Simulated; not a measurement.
Eight cases of atomisation energy of first-row species (electronic energies, kcal/mol), geometries: B3LYP-D3(BJ)/def2-TZVP. Functionals by the program in def2-TZVPD; columns hold the difference against the high level (AFQMC by cisd_afqmc): A = CCSD(T)/CBS(cc-pVQZ,cc-pV5Z) + [CCSDT(Q) - CCSD(T)]/cc-pVDZ + core + X2C; B = CCSD(T)/CBS(cc-pVQZ,cc-pV5Z) + [CCSDT(Q) - CCSD(T)]/cc-pVTZ + [CCSDTQ - CCSDT(Q)]/cc-pVDZ + core + X2C; C = CCSD(T)/CBS(cc-pVQZ,cc-pV5Z) + [CCSDT(Q) - CCSD(T)]/cc-pVTZ + core + X2C; D = CCSD(T)/CBS(cc-pVTZ,cc-pVQZ) + [CCSDT(Q) - CCSD(T)]/cc-pVDZ + core + X2C; E = CCSD(T)/CBS(def2-TZVPP,def2-QZVPP) + [FCI - CCSD(T)]/def2-QZVPP. The cases were drawn at random from those of this class that have a high level and all functionals, leaving out states under which another spin lies or may lie. Left out are anions, K, Ca, elements past Kr, ionisation of Li, Na and Mg, pi-pi* triplets of linear molecules and other triplets made from a closed-shell parent. Runs that doubt their state, and full CI more than 15 mEh from coupled cluster, are set aside; a case stays where another high level and all functionals remain. AFQMC serves as high level only in triple zeta or larger, with a steady walk, a bar under 0.8 kcal/mol and agreement with other high levels or trials where they ran; where none ran, an unstable determinant or (outside 3d species) a high T1 diagnostic also bars it, so strongly correlated cases are thinned. No case was kept or dropped by the size of a functional's miss. Each difference is the functional minus the high level; affinities count positive where energy is released, gaps as the second state minus the first. Radicals and triplets start from unrestricted determinants; spin-orbit coupling is neglected. Cores are frozen in correlated methods. Rows without X2C or -DK are non-relativistic. CBS(X,Y): correlation extrapolated as X^-3, Hartree-Fock from the larger set (Q,5: extrapolated as (X+1)exp(-9√X)). A bracket is a step between two methods taken in the basis named. Functionals run without relativity, which enters their misses. Double hybrids freeze cores in their MP2 part. 'core' is core correlation in cc-pwCVTZ, 'X2C' scalar relativity in cc-pVTZ-DK, both at CCSD(T). Full CI freezes restricted core orbitals, also for open shells; the composite that ends in it estimates full CI at the basis-set limit. For partners of very few electrons the exact lower level stands in for a higher one. The restricted determinant of Be ([Be], singlet) is unstable towards broken spin symmetry in at least one set run. The restricted determinant of C2N2 (N#CC#N, singlet) is unstable towards broken spin symmetry in at least one set run. The UHF reference of CH2N (C=[N], doublet) is spin-contaminated (<S^2> up to 0.18 over the pure value in the sets run).

```json
[
 {"case": "C2H8N2 (ethane-1,2-diamine, SMILES NCCN)", "level": "D", "value": "1045.0"},
 {"case": "C2H4O (acetaldehyde, SMILES CC=O)", "level": "A", "value": "678.0"},
 {"case": "C2H5F (fluoroethane, SMILES FCC)", "level": "A", "value": "721.6"},
 {"case": "BeH (SMILES [BeH], doublet)", "level": "E", "value": "50.7"},
 {"case": "C3H5 (SMILES [CH]1CC1, doublet)", "level": "D", "value": "738.1"},
 {"case": "CH5N (SMILES CN)", "level": "A", "value": "582.4"},
 {"case": "C2N2 (SMILES N#CC#N)", "level": "C", "value": "501.5"},
 {"case": "CH2N (SMILES [N]=C, doublet)", "level": "B", "value": "343.4"}
]
```

### Question
Predict the difference of PBE, B2PLYP, PBE0 for each case and sum up.

### Answer

```tsv
case	PBE	B2PLYP	PBE0
C2H8N2 (ethane-1,2-diamine, SMILES NCCN)	17.8	-15.0	-1.9
C2H4O (acetaldehyde, SMILES CC=O)	15.8	-7.8	-0.6
C2H5F (fluoroethane, SMILES FCC)	9.6	-9.4	-1.6
BeH (SMILES [BeH], doublet)	4.1	3.6	4.4
C3H5 (SMILES [CH]1CC1, doublet)	18.7	-8.8	9.0
CH5N (SMILES CN)	7.4	-7.4	-2.4
C2N2 (SMILES N#CC#N)	36.8	2.3	3.6
CH2N (SMILES [N]=C, doublet)	15.9	-1.3	3.3
```
PBE: mean +15.8, mean absolute 15.8, median absolute 15.8, largest +36.8; B2PLYP: mean -5.5, mean absolute 6.9, median absolute 7.6, largest -15.0; PBE0: mean +1.7, mean absolute 3.4, median absolute 2.8, largest +9.0 kcal/mol. PBE lies above in 8 and below in 0 of the eight.
